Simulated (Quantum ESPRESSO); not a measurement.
Convergence series on Ca₂Ir₃Al₉ (P1, 28 atoms in the cell)

```yaml
crystal:
  lattice:
    - [6.47750, -3.79170, 0.00000]
    - [6.47750, 3.79170, 0.00000]
    - [0.00000, 0.00000, 9.61750]
  atoms:
    - { symbol: Ca, position: [0.00953, 0.67366, 0.24959] }
    - { symbol: Ca, position: [0.99656, 0.33170, 0.74998] }
    - { symbol: Ca, position: [0.67636, 0.00336, 0.75064] }
    - { symbol: Ca, position: [0.32902, 0.99767, 0.25155] }
    - { symbol: Ir, position: [0.33154, 0.33060, 0.99443] }
    - { symbol: Ir, position: [0.66903, 0.67157, 0.50073] }
    - { symbol: Ir, position: [0.67034, 0.67025, 0.99986] }
    - { symbol: Ir, position: [0.33049, 0.32554, 0.50044] }
    - { symbol: Ir, position: [0.99846, 0.99922, 0.99592] }
    - { symbol: Ir, position: [0.99737, 0.99828, 0.49981] }
    - { symbol: Al, position: [0.99854, 0.33860, 0.07183] }
    - { symbol: Al, position: [0.00217, 0.66278, 0.57245] }
    - { symbol: Al, position: [0.33059, 0.99851, 0.93190] }
    - { symbol: Al, position: [0.66788, 0.99806, 0.43347] }
    - { symbol: Al, position: [0.99842, 0.66802, 0.93252] }
    - { symbol: Al, position: [0.99704, 0.33248, 0.42801] }
    - { symbol: Al, position: [0.66329, 0.00522, 0.06839] }
    - { symbol: Al, position: [0.33568, 0.99624, 0.56841] }
    - { symbol: Al, position: [0.66055, 0.54697, 0.25338] }
    - { symbol: Al, position: [0.33579, 0.44974, 0.74869] }
    - { symbol: Al, position: [0.55332, 0.66350, 0.74835] }
    - { symbol: Al, position: [0.45132, 0.33549, 0.25007] }
    - { symbol: Al, position: [0.66460, 0.33403, 0.54695] }
    - { symbol: Al, position: [0.33481, 0.66937, 0.04503] }
    - { symbol: Al, position: [0.33464, 0.66187, 0.45380] }
    - { symbol: Al, position: [0.66449, 0.33587, 0.95266] }
    - { symbol: Al, position: [0.86994, 0.13124, 0.25044] }
    - { symbol: Al, position: [0.12824, 0.87016, 0.75070] }
```

Method: LDA (PZ), GBRV 1.5 ultrasoft (LDA) pseudopotentials (plane waves; Quantum ESPRESSO).

The starting cell comes from a database of published, mostly measured structures (it also holds non-ambient and calculated ones), without a prior relaxation at this level. Its atoms were displaced at random from the sites of space group no. 63. Spin polarisation is off. In the base run, with a pressure of about -4 GPa the cell is away from its equilibrium volume at this level.

Held fixed: ecutwfc = 40 Ry; ecutrho = 320 Ry; occupations = smearing; smearing = marzari-vanderbilt; degauss = 0.0073499 Ry; potentials = {Ca: ca_lda_v1.uspp.F.UPF, Ir: ir_lda_v1.2.uspp.F.UPF, Al: al_lda_v1.uspp.F.UPF}; K_POINTS = automatic 3 3 2 0 0 0; mixing_beta = 0.5.

ΔF is the free energy per atom less that of the last row (7.3e-10 Ry).

```tsv
conv_thr	ΔF (meV/atom)	pressure (GPa)	largest force (eV/Å)	iterations
0.0073 Ry	1.74	-0.10	0.569	8
0.00073 Ry	0.07	-4.17	0.601	10
7.3e-05 Ry	0.02	-4.71	0.595	11
7.3e-06 Ry	0.00	-4.38	0.595	12
7.3e-07 Ry	0.00	-4.23	0.598	14
7.3e-08 Ry	0.00	-4.27	0.597	17
1e-09 Ry	0.00	-4.27	0.598	20
7.3e-10 Ry	0.00	-4.27	0.598	21
```

Energy within 1 meV/atom of the last row: from conv_thr = 0.00073 Ry on; the one before it is off by 1.7 meV/atom.

Pressure within 0.2 GPa of the last row: from conv_thr = 7.3e-06 Ry on; the one before it is off by 0.44 GPa. The value it settles on is -4.3 GPa at this level of theory and with the other settings as held.
